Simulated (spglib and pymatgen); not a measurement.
Space group Immm (No. 71); a = 5.163 Å, b = 7.893 Å, c = 17.336 Å, α = β = γ = 90.00°

```tsv
atom	site	symmetry	x	y	z
Zr	8l	m..	0.0000	0.2590	0.0947
Zr	4i	mm2	0.0000	0.0000	0.3589
Mn	8k	-1	0.2500	0.2500	0.2500
Mn	4h	m2m	0.5000	0.2478	0.0000
Si	4e	2mm	0.2446	0.0000	0.0000
Si	4f	2mm	0.2455	0.5000	0.0000
Si	4i	mm2	0.0000	0.0000	0.2020
Si	4j	mm2	0.0000	0.5000	0.2116
Si	8l	m..	0.0000	0.3505	0.3631
```

Task: Generate every atomic position in the conventional cell.

Result: 48 atoms, in fractional coordinates:

```
atom       x       y       z
----  ------  ------  ------
Zr    0.0000  0.2590  0.0947
Zr    0.0000  0.2590  0.9053
Zr    0.0000  0.7410  0.0947
Zr    0.0000  0.7410  0.9053
Zr    0.5000  0.2410  0.4053
Zr    0.5000  0.2410  0.5947
Zr    0.5000  0.7590  0.4053
Zr    0.5000  0.7590  0.5947
Zr    0.0000  0.0000  0.3589
Zr    0.0000  0.0000  0.6411
Zr    0.5000  0.5000  0.1411
Zr    0.5000  0.5000  0.8589
Mn    0.2500  0.2500  0.2500
Mn    0.2500  0.2500  0.7500
Mn    0.2500  0.7500  0.2500
Mn    0.2500  0.7500  0.7500
Mn    0.7500  0.2500  0.2500
Mn    0.7500  0.2500  0.7500
Mn    0.7500  0.7500  0.2500
Mn    0.7500  0.7500  0.7500
Mn    0.0000  0.2522  0.5000
Mn    0.0000  0.7478  0.5000
Mn    0.5000  0.2478  0.0000
Mn    0.5000  0.7522  0.0000
Si    0.2446  0.0000  0.0000
Si    0.2554  0.5000  0.5000
Si    0.7446  0.5000  0.5000
Si    0.7554  0.0000  0.0000
Si    0.2455  0.5000  0.0000
Si    0.2545  0.0000  0.5000
Si    0.7455  0.0000  0.5000
Si    0.7545  0.5000  0.0000
Si    0.0000  0.0000  0.2020
Si    0.0000  0.0000  0.7980
Si    0.5000  0.5000  0.2980
Si    0.5000  0.5000  0.7020
Si    0.0000  0.5000  0.2116
Si    0.0000  0.5000  0.7884
Si    0.5000  0.0000  0.2884
Si    0.5000  0.0000  0.7116
Si    0.0000  0.3505  0.3631
Si    0.0000  0.3505  0.6369
Si    0.0000  0.6495  0.3631
Si    0.0000  0.6495  0.6369
Si    0.5000  0.1495  0.1369
Si    0.5000  0.1495  0.8631
Si    0.5000  0.8505  0.1369
Si    0.5000  0.8505  0.8631
```

Coordinates from mp-18059 of the Materials Project (computed, not measured). Worked out with spglib and pymatgen to 0.01 Å.
